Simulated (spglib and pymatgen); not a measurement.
**K(CrS$_{2}$)$_{2}$ in Pmmn**

Space group Pmmn, origin choice 1 (No. 59); a = 6.8690 Å, b = 15.3410 Å, c = 5.9430 Å, α = β = γ = 90.00°

| atom | site | symmetry | x | y | z |
|---|---|---|---|---|---|
| K | 2a | mm2 | 0.0000 | 0.0000 | 0.3543 |
| K | 2b | mm2 | 0.0000 | 0.5000 | 0.0263 |
| Cr | 4e | m.. | 0.5000 | 0.2504 | 0.0006 |
| Cr | 4d | -1 | 0.2500 | 0.2500 | 0.5000 |
| S | 8g | 1 | 0.2499 | 0.1624 | 0.1658 |
| S | 4e | m.. | 0.0000 | 0.1629 | 0.6698 |
| S | 4e | m.. | 0.0000 | 0.3365 | 0.3359 |

All S atoms are moved by 0.15 Å along [100], the rest is kept.

Give the symmetry of the changed crystal and its independent sites.

Orthorhombic, point group mm2 (order 4, from 8), Pearson symbol oP28. (No energy is implied.) Sites in one of the equivalent settings:

Space group Pmn2₁ (No. 31); a = 15.341 Å, b = 5.943 Å, c = 6.869 Å, α = 90.00°, β = 90.00°, γ = 90.00°

```json
[
 {"atom": "K", "site": "2a", "symmetry": "m..", "x": "0.0000", "y": "0.3543", "z": "0.0000"},
 {"atom": "K", "site": "2a", "symmetry": "m..", "x": "0.5000", "y": "0.0263", "z": "0.0000"},
 {"atom": "Cr", "site": "4b", "symmetry": "1", "x": "0.2504", "y": "0.0006", "z": "0.5000"},
 {"atom": "Cr", "site": "4b", "symmetry": "1", "x": "0.2500", "y": "0.5000", "z": "0.2500"},
 {"atom": "S", "site": "4b", "symmetry": "1", "x": "0.1624", "y": "0.1658", "z": "0.7719"},
 {"atom": "S", "site": "4b", "symmetry": "1", "x": "0.1624", "y": "0.1658", "z": "0.2717"},
 {"atom": "S", "site": "4b", "symmetry": "1", "x": "0.1629", "y": "0.6698", "z": "0.0218"},
 {"atom": "S", "site": "4b", "symmetry": "1", "x": "0.3365", "y": "0.3359", "z": "0.0218"}
]
```

Coordinates from mp-1238839 of the Materials Project (computed, not measured). Analysis: spglib and pymatgen, 0.01 Å.
